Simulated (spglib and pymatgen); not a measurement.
# LaSiI in P-3m1

Space group P-3m1 (No. 164); a = b = 4.241 Å, c = 12.109 Å, α = β = 90.00°, γ = 120.00°

```json
[
 {"atom": "La", "site": "2c", "symmetry": "3m.", "x": "0.0000", "y": "0.0000", "z": "0.1696"},
 {"atom": "Si", "site": "2d", "symmetry": "3m.", "x": "0.3333", "y": "0.6667", "z": "0.0055"},
 {"atom": "I", "site": "2d", "symmetry": "3m.", "x": "0.6667", "y": "0.3333", "z": "0.3503"}
]
```

The cell is strained by -2 % along [111]; perpendicular directions and fractional coordinates are kept.

Give the symmetry of the changed crystal and its independent sites.

Triclinic, point group -1 (order 2, from 12), Pearson symbol aP6. Sites in one of the equivalent settings:

Space group P-1 (No. 2); a = 4.2320 Å, b = 4.2389 Å, c = 11.8934 Å, α = 89.64°, β = 89.28°, γ = 60.05°

```json
[
 {"atom": "La", "site": "2i", "symmetry": "1", "x": "0.0000", "y": "0.0000", "z": "0.1696"},
 {"atom": "Si", "site": "2i", "symmetry": "1", "x": "0.3333", "y": "0.3333", "z": "0.0055"},
 {"atom": "I", "site": "2i", "symmetry": "1", "x": "0.3333", "y": "0.3333", "z": "0.6497"}
]
```

Structure: Materials Project mp-1206265, relaxed with DFT. Analysis: spglib and pymatgen, 0.01 Å.
